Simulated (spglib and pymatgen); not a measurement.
# CeMnSi$_{2}$: a form to analyse

Here is the system:

```
CELL_PARAMETERS angstrom
      2.02336    -8.75297     0.00000
      2.02336     8.75297     0.00000
      0.00000     0.00000     4.00851
ATOMIC_POSITIONS crystal
  Ce 0.10086 0.89914 0.75000
  Ce 0.89914 0.10086 0.25000
  Mn 0.24987 0.75013 0.25000
  Mn 0.75013 0.24987 0.75000
  Si 0.32489 0.67511 0.75000
  Si 0.67511 0.32489 0.25000
  Si 0.53580 0.46420 0.25000
  Si 0.46420 0.53580 0.75000
```

Question: Find the space group, the conventional cell and the occupied Wyckoff positions.

Answer: Orthorhombic, point group mmm, Pearson symbol oS16; the primitive cell holds 8 atoms. Sites, in one of the equivalent choices of origin:

Space group Cmcm (No. 63); a = 4.0467 Å, b = 17.5059 Å, c = 4.0085 Å, α = 90.00°, β = 90.00°, γ = 90.00°

| atom | site | symmetry | x | y | z |
|---|---|---|---|---|---|
| Ce | 4c | m2m | 0.0000 | 0.1009 | 0.7500 |
| Mn | 4c | m2m | 0.0000 | 0.2499 | 0.2500 |
| Si | 4c | m2m | 0.0000 | 0.6751 | 0.2500 |
| Si | 4c | m2m | 0.0000 | 0.5358 | 0.2500 |

Coordinates from mp-5901 of the Materials Project (computed, not measured). Worked out with spglib and pymatgen to 0.01 Å.
